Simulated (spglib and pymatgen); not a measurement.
Space group Pnma (No. 62); a = 9.5423 Å, b = 3.9768 Å, c = 15.3626 Å, α = 90.00°, β = 90.00°, γ = 90.00°

| atom | site | symmetry | x | y | z |
|---|---|---|---|---|---|
| Mn | 4c | .m. | 0.1617 | 0.2500 | 0.4450 |
| In | 4c | .m. | 0.0291 | 0.7500 | 0.1751 |
| Br | 4c | .m. | 0.0213 | 0.2500 | 0.6014 |
| Br | 4c | .m. | 0.1740 | 0.2500 | 0.0026 |
| Br | 4c | .m. | 0.2769 | 0.2500 | 0.2911 |

Q: Expand the sites to the full conventional cell.

A: 20 atoms, in fractional coordinates:

```
atom       x       y       z
----  ------  ------  ------
Mn    0.1617  0.2500  0.4450
Mn    0.3383  0.7500  0.9450
Mn    0.6617  0.2500  0.0550
Mn    0.8383  0.7500  0.5550
In    0.0291  0.7500  0.1751
In    0.4709  0.2500  0.6751
In    0.5291  0.7500  0.3249
In    0.9709  0.2500  0.8249
Br    0.0213  0.2500  0.6014
Br    0.4787  0.7500  0.1014
Br    0.5213  0.2500  0.8986
Br    0.9787  0.7500  0.3986
Br    0.1740  0.2500  0.0026
Br    0.3260  0.7500  0.5026
Br    0.6740  0.2500  0.4974
Br    0.8260  0.7500  0.9974
Br    0.2231  0.7500  0.7911
Br    0.2769  0.2500  0.2911
Br    0.7231  0.7500  0.7089
Br    0.7769  0.2500  0.2089
```

The structure is the DFT-relaxed one (GGA, GGA+U or r2SCAN) of Materials Project entry mp-28912. Worked out with spglib and pymatgen to 0.01 Å.
